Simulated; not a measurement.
How far to go with the k-point mesh: MgSe (P3m1, 4 atoms in the cell)

```yaml
crystal:
  lattice:
    - [4.23413, 0.00000, 0.00000]
    - [-2.11707, 3.66687, 0.00000]
    - [0.00000, 0.00000, 6.83717]
  atoms:
    - { symbol: Mg, position: [0.66667, 0.33333, 0.50562] }
    - { symbol: Mg, position: [0.33333, 0.66667, 0.99831] }
    - { symbol: Se, position: [0.66667, 0.33333, 0.87669] }
    - { symbol: Se, position: [0.33333, 0.66667, 0.37669] }
```

Method: LDA (PW92), default PAW files made with PBE (plane waves).

Base settings: basis.ecutwfc = 30.9 Ry; kpoints.mp_grid.grid = 7 7 4; hamiltonian.xc = lda; hamiltonian.pseudopotentials = {kind: paw} (the program's default PAW files); scf.occupations.method = fixed.

The second cell is the first with its lattice scaled by 0.98.

Only quantities that move along the ladder and can be compared are tabulated.

The count of work is k-points × plane waves × bands × iterations; it is no time. Core times come from one kind of shared machine, to one figure; runs under 30 s give none.

The starting cell comes from a database of computed structures (which also holds hypothetical and non-ambient phases and stackings), without a prior relaxation at this level. Its lattice was rescaled by up to half a per cent. One atom was moved a little off its site on purpose. The program's pressure includes its estimate of the finite-basis (Pulay) stress.

Steps (kpoints.mp_grid.grid): 2 2 1; 2 2 2; 3 3 2; 4 4 2; 4 4 3; 5 5 3; 6 6 3; 6 6 4; 7 7 4; 8 8 4; 9 9 5; 10 10 5; 11 11 6; 12 12 6; 13 13 7; 14 14 8; 16 16 9; 18 18 10; 19 19 11.

Q: What is the coarsest kpoints.mp_grid.grid that holds the pressure within 0.5 GPa of the last step, with all finer ones?

A: 3 3 2, at 0.015 of the last step's count of work; the step before is off by 1.4 GPa.

Q: What is the coarsest kpoints.mp_grid.grid that holds the free energy within 5 meV/atom of the last step, with all finer ones?

A: 5 5 3, at 0.031 of the last step's count of work; the step before is off by 6.0 meV/atom.

Q: What is the coarsest kpoints.mp_grid.grid that holds the forces within 0.005 eV/Å of the last step, with all finer ones?

A: 4 4 2, at 0.021 of the last step's count of work; the step before is off by 0.007 eV/Å.

```tsv
kpoints.mp_grid.grid	free energy less the last step's (meV/atom)	energy of the compressed cell less the first (meV/atom)	pressure (GPa)	largest difference of a force vector from the last step's (eV/Å)	gap on the mesh (eV)	count of work / last	core time / last (rough)
2 2 1	182.75	2.62	-1.16	0.019	2.305	0.0060	–
2 2 2	208.45	7.11	-0.73	0.029	2.289	0.012	–
3 3 2	31.86	-5.09	-1.91	0.007	2.355	0.015	–
4 4 2	6.24	-7.34	-2.12	0.001	2.371	0.021	–
4 4 3	5.96	-7.22	-2.11	0.002	2.371	0.023	–
5 5 3	1.47	-7.67	-2.15	0.000	2.375	0.031	–
6 6 3	0.53	-7.75	-2.16	0.000	2.376	0.044	–
6 6 4	0.29	-7.78	-2.16	0.000	2.376	0.072	–
7 7 4	0.08	-7.80	-2.16	0.000	2.376	0.072	–
8 8 4	0.03	-7.81	-2.16	0.000	2.376	0.090	–
9 9 5	0.01	-7.80	-2.16	0.000	2.376	0.13	–
10 10 5	0.00	-7.80	-2.16	0.000	2.376	0.15	–
11 11 6	0.00	-7.81	-2.16	0.000	2.376	0.22	–
12 12 6	0.00	-7.80	-2.16	0.000	2.376	0.26	–
13 13 7	0.00	-7.80	-2.16	0.000	2.376	0.32	–
14 14 8	0.00	-7.80	-2.16	0.000	2.376	0.43	0.4
16 16 9	0.00	-7.80	-2.16	0.000	2.376	0.60	0.6
18 18 10	0.00	-7.80	-2.16	0.000	2.376	0.85	0.8
19 19 11	0.00	-7.80	-2.16	0.000	2.376	1.0	1
```

The energy difference between the two cells stays within 1 meV/atom of the last step's from 4 4 2 on, the total only from 6 6 3 on: much of the error is common to both cells and cancels.

Two neighbours can agree and both be off: 4 4 2 and 4 4 3 differ by 0.28 meV/atom in the free energy, yet lie about 6.0 meV/atom from the last step.

Keys are those of the program.
